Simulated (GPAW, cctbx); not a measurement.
# Li2Pd: deformation density and structure factors from DFT

Aim: compute the bonding part of the density of Li2Pd, find which reflections carry it, and see how it biases an ordinary refinement.

The structure was built from the AlB2 structure type, with a starting volume within about 10 % of a database entry's, and then relaxed; it need not be the stable form. All numbers below are calculated.

**1. Find the equilibrium geometry**

The density hangs on the geometry, so cell and atoms are relaxed first, with the symmetry held. The cutoff is set higher than for the density because stress converges slowly with plane waves.

Settings: GPAW 26.7.0, PBE, 670 eV, 6×6×5 k-points (along the axes of the calculation cell), Fermi–Dirac width 0.1 eV, BFGS to 0.03 eV/Å.

```text
cell
1.0
     3.636506970    0.000000000    0.000000000
    -1.818253485    3.149307417    0.000000000
     0.000000000    0.000000000    3.977405105
Pd Li
1 2
Direct
0.000000000 0.000000000 0.000000000
0.333333333 0.666666667 0.500000000
0.666666667 0.333333333 0.500000000
```

```console
$ OMP_NUM_THREADS=1 gpaw python run.py > gpaw.log
```

```text
BFGS:    0       -7.450729        1.445570
BFGS:    1       -7.482671        1.428097
BFGS:    2       -7.713891        1.394278
BFGS:    3       -7.948094        1.296744
...
BFGS:   11       -8.698651        0.188204
BFGS:   12       -8.702758        0.038166
BFGS:   13       -8.702939        0.003859
cell  4.2152 4.2152 2.7848  90.00 90.00 120.00
volume 42.852 A^3, largest force 0.000 eV/A, largest stress 0.04 GPa
```

The cell moved far, while the k-mesh and basis were chosen for the start, so the final shape may be somewhat biased.

After 13 steps the volume has changed by -5.9 % and the energy by -1.252 eV; the largest stress left is 0.04 GPa. It took 4.6 min on 1 core of Intel(R) Xeon(R) Processor @ 2.80GHz (Skylake/Cascade Lake) (shared host), peak memory 0.27 GiB.

Relaxed structure: P6/mmm (no. 191), a = 4.2152 Å, b = 4.2152 Å, c = 2.7848 Å, α = 90.00°, β = 90.00°, γ = 120.00°.

| atom | mult. | x | y | z |
| --- | --- | --- | --- | --- |
| Pd1 | 1 | 0 | 0 | 0 |
| Li1 | 2 | 1/3 | 2/3 | 1/2 |

**2. Density and charge transfer**

X-rays see the whole electron density, so the PAW density is rebuilt with its core regions. Subtracting spherical free atoms from the same code cancels the cores and leaves the deformation density Δρ, the part due to bonding.

Settings: PBE, 550 eV, 8×6×6 k-points (along the axes of the calculation cell), Fermi–Dirac width 0.1 eV; primitive cell of 3 atoms.

```console
$ OMP_NUM_THREADS=1 gpaw python run.py > gpaw.log
```

```text
|iter:   1|       0s |  -13.993502 | +0.49 |       |
|iter:   2|       2s |  -10.785613 | -0.92 | -0.53 |
|iter:   3|       5s |   -8.885755 | -0.54 | -0.74 |
...
|iter:   9|      18s |   -8.792899c| -5.07 | -3.13 |
|iter:  10|      20s |   -8.792899c| -7.20 | -4.23c|
|iter:  11|      22s |   -8.792900c| -7.62c| -4.48c|
```

```text
grid (32, 48, 48)  electrons 52.000  moved by bonding 0.468 e
deformation density beyond 0.5 A of the nuclei: max 0.053, min -0.253 e/A^3
atom        x       y       z   Voronoi charge  moment
Pd1    0.0000  0.0000  0.0000      0.196       0.00
Li2    0.5000  0.3333  0.6667     -0.098       0.00
Li3    0.5000  0.6667  0.3333     -0.098       0.00
mean inner potential of superposed free atoms 16.431 V
total magnetic moment 0.000 muB
```

Deformation density in a plane through the shortest contact of the Li atom at the origin, in 0.01 e/Å³ (clipped at ±99); x from -1.6 to 4.0 Å, y from 2.4 down to -2.4 Å:

```text
 -1   .  -1   0   2   4   5   5   5   5   4   2   0  -1   .  -1
  .   .   .   0   2   4   5   5   5   5   4   2   0   .   .   .
  0  -1  -1   0   2   4   5   5   5   5   4   2   0  -1  -1   0
  2   0   0   0   1   2   4   4   4   4   2   1   0   0   0   2
  3   2   0  -1   0   1   2   2   2   2   1   0  -1   0   2   3
  4   3   1  -1   .  -1   0   0   0   0  -1   .  -1   1   3   4
  4   3   1  -1   .   .  -1   0   0  -1   .   .  -1   1   3   4
  4   3   1  -1   .  -1   0   0   0   0  -1   .  -1   1   3   4
  3   2   0  -1   0   1   2   2   2   2   1   0  -1   0   2   3
  2   0   0   0   1   2   4   4   4   4   2   1   0   0   0   2
  0  -1  -1   0   2   4   5   5   5   5   4   2   0  -1  -1   0
  .   .   .   0   2   4   5   5   5   5   4   2   0   .   .   .
 -1   .  -1   0   2   4   5   5   5   5   4   2   0  -1   .  -1
```

Atoms in or within 0.15 Å of the plane: Li (3.6, -2.1), Li (3.6, 2.1), Li (0.0, 0.0), Li (2.4, 0.0), Li (-1.2, -2.1), Li (-1.2, 2.1) Å. Dots mark points within about 0.45 Å of a nucleus; large values next to them are atomic features.

Li gains most (-0.10 e) and Pd loses most (+0.20 e), which isn't the order of electronegativity: valence and coordination count too, and Voronoi cells cut space at the midplane whatever the atoms' sizes. Along the shortest contact from the Li atom at the map's origin, Li–Li at 2.43 Å, Δρ is 0.00 e/Å³ at the midpoint: little piles up between the atoms. At the midpoints of other shortest contacts it is +0.05 (Pd–Pd, 2.79 Å) and +0.03 (Pd–Li, 2.80 Å) e/Å³. Point values carry grid noise of about 0.01 e/Å³. The run needed 11 iterations, 34 s.

**3. From the density to structure factors**

The Fourier components of Δρ, added to those of the free atoms, give the static X-ray structure factors; the Mott–Bethe relation turns them into the Fourier components V of the potential that fast electrons feel.

```text
static structure factors of the conventional cell: F in electrons, V (Mott-Bethe) in volts
   h  k  l      d  |F| table  |F| free   |F| DFT   change   |V| free  |V| DFT  change %
   1  0  0  3.6505    39.174    39.070    38.846   -0.224     5.602    5.921      5.7
   0  0  1  2.7848    34.942    34.874    34.555   -0.320     4.252    4.517      6.2
   1  0  1  2.2141    37.378    37.336    37.076   -0.260     6.116    6.252      2.2
   1  1  0  2.1076    38.328    38.287    37.997   -0.290     6.515    6.653      2.1
   2  0  0  1.8252    31.353    31.352    31.175   -0.177     4.151    4.214      1.5
   1  1  1  1.6806    28.626    28.642    28.561   -0.081     3.431    3.456      0.7
   2  0  1  1.5266    31.598    31.599    31.575   -0.024     4.337    4.343      0.1
   0  0  2  1.3924    31.424    31.429    31.471    0.042     4.266    4.257     -0.2
   2  1  0  1.3797    27.176    27.213    27.209   -0.003     3.215    3.215      0.0
   1  0  2  1.3010    26.291    26.340    26.392    0.052     3.016    3.007     -0.3
   2  1  1  1.2363    28.053    28.088    28.126    0.039     3.419    3.413     -0.2
   3  0  0  1.2168    29.031    29.057    29.089    0.032     3.634    3.629     -0.1
   1  1  2  1.1618    28.216    28.249    28.318    0.069     3.429    3.419     -0.3
   3  0  1  1.1150    22.889    22.976    23.017    0.042     2.264    2.258     -0.2
```

The largest X-ray change is -0.32 e on 001, 0.9 % of |F|. For electrons V goes as (Z − F)/g², so a change of F counts against Z − F, which is small at low angle and wherever the atoms' terms cancel: |V| of 001 moves by +6.2 % (4.25 to 4.52 V) against -0.9 % in |F|. The last three rows change by 0.07 e or less, against 0.32 e at the top: the effect is concentrated at low angle. The tabulated Hartree–Fock atoms differ from the free DFT atoms by up to 0.10 e, so the choice of reference atom matters too.

**4. Which functional?**

The same geometry is run with other functionals, to see whether the bonding signal is larger than the spread between approximations. Free atoms are LDA for LDA and PBE otherwise; meta-GGAs and hybrids keep PBE cores. Any other changed setting is in the row's label.

| run | ΔF 001 (e) | ΔF 110 (e) | ΔF 101 (e) | q(Li) (e) | moved (e) | time |
| --- | --- | --- | --- | --- | --- | --- |
| PBE | -0.320 | -0.290 | -0.260 | -0.098 | 0.468 | 34 s |
| LDA | -0.326 | -0.290 | -0.260 | -0.093 | 0.463 | 41 s |
| SCAN | -0.310 | -0.317 | -0.269 | -0.075 | 0.494 | 1.8 min |

At the base's settings ΔF(001) spans -0.326 to -0.310 e, a spread of 5 % of the PBE value; over the three listed reflections the spread is at most 9 %, so sign and size hold across the functionals. Times are from shared hosts.

**5. Refining ordinary atoms against data with bonding**

Routine crystallography fits spherical atoms. To see the bias, intensities are simulated from tabulated atoms plus the DFT change ΔF, so that bonding alone can misfit (1432 reflections of the full sphere, merged to the counts below, to 0.5 Å, 1.5 % proportional noise plus counting noise, assumed isotropic U as listed, Δρ smeared by the mean U) and refined with cctbx over different ranges.

| range | data | R1 | GooF | U Pd1 (true 0.0084) | U Li1 (true 0.0172) | largest shift (Å) | Δρ max, min (e/Å³) |
| --- | --- | --- | --- | --- | --- | --- | --- |
| all data | 98 | 0.0030 | 1.12 | 0.0084 | 0.0176 | 0.0000 | 0.29, -0.20 |
| low resolution, d > 0.84 | 27 | 0.0026 | 1.00 | 0.0080 | 0.0176 | 0.0000 | 0.14, -0.09 |
| high order, d < 0.75 | 63 | 0.0028 | 0.97 | 0.0084 | 0.0176 | 0.0000 | 0.12, -0.09 |
| occupancies free, d > 0.7 | 40 | 0.0029 | 1.16 | 0.0082 | 0.0156 | 0.0000 | 0.20, -0.10 |

With all data GooF is 1.12, so at this noise the bonding hardly shows; the top residual peak lies 1.39 Å from Pd and 1.39 Å from Pd, between them. U of Pd1 is off by -5 % at low resolution and by +0 % from high-order data, where mostly the cores scatter (GooF 0.97). Symmetry fixes every coordinate, so the shifts are zero by construction. With Pd1 held at 1 and the scale free, the other occupancies refine to Li1 0.962(0.019), within three s.u. of full.

**6. Answer**

Bonding moves 0.47 e in the primitive cell of Li2Pd and changes the structure factors of the conventional cell in the table above by at most 0.32 e (001, 0.9 %). The shortest bond, Li–Li, has Δρ = 0.00 e/Å³ at its midpoint. At the base's settings ΔF(001) spans -0.326 to -0.310 e, a spread of 5 % of the PBE value; over the three listed reflections the spread is at most 9 %, so sign and size hold across the functionals. With all data GooF is 1.12, so at this noise the bonding hardly shows. Limits: static density, frozen cores, no spin–orbit coupling.

[Outputs are excerpts: Python notices, other lines and further rows are left out; steps that failed or that the build refused (PBEsol, TPSS) are not shown.]

[Logs are printed without paths, hosts, clocks, repeated set-up lines and the standing remarks that a program may print on its own settings, such as how far it seeks lower states.]
